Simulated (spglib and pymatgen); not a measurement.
## LiZnAsH$_{2}$O$_{5}$ structure problem

Space group Pna2₁ (No. 33); a = 11.086 Å, b = 8.466 Å, c = 5.216 Å, α = β = γ = 90.00°

```csv
atom,site,symmetry,x,y,z
Li,4a,1,0.1802,0.3247,0.7641
Zn,4a,1,0.1237,0.1311,0.2629
H,4a,1,0.0164,0.5488,0.0926
H,4a,1,0.0412,0.6686,0.3220
As,4a,1,0.3292,0.4210,0.2577
O,4a,1,0.0149,0.4116,0.7562
O,4a,1,0.4566,0.3191,0.1708
O,4a,1,0.1683,0.1088,0.6270
O,4a,1,0.1896,0.9402,0.0849
O,4a,1,0.2073,0.3224,0.1323
```

Problem. List the strongest reflections for Cu Kα radiation (λ = 1.54184 Å).

Solution. Simulated powder pattern, Cu Kα, λ = 1.54184 Å (kinematic, ideal powder, no thermal factors, no anomalous dispersion; the 30 strongest lines at most, above 1 %, up to 2θ = 90°):

```
2θ (°)  d (Å)  I/Imax (%)          hkl
------  -----  ----------  -----------
13.16   6.728         100        (110)
15.99   5.543          16        (200)
19.14   4.637         9.4        (210)
20.00   4.441          68        (011)
21.56   4.122          14        (111)
26.31   3.387          81        (310)
28.32   3.151          78        (121)
31.50   2.840         9.0        (311)
31.65   2.827         7.9        (221)
32.15   2.784         9.4        (320)
32.30   2.772         7.8        (400)
34.39   2.608          35        (002)
36.19   2.482          15        (031)
36.59   2.456          24        (321)
36.97   2.432          10        (112)
38.28   2.351          13        (411)
39.79   2.265         7.8        (231)
42.72   2.116          11        (040)
43.81   2.066          23        (312)
45.89   1.977         7.5  (430)+(240)
47.90   1.899         6.6        (402)
49.28   1.849          14  (431)+(241)
55.95   1.643         6.9        (042)
57.95   1.591          11        (123)
60.11   1.539         7.9        (350)
62.24   1.492         7.5        (711)
62.63   1.483         6.7        (720)
62.78   1.480         6.7        (033)
63.04   1.475          13        (323)
73.44   1.289         7.2        (722)
```

Structure: Materials Project mp-774651, relaxed with DFT. Analysis: spglib and pymatgen, 0.01 Å.
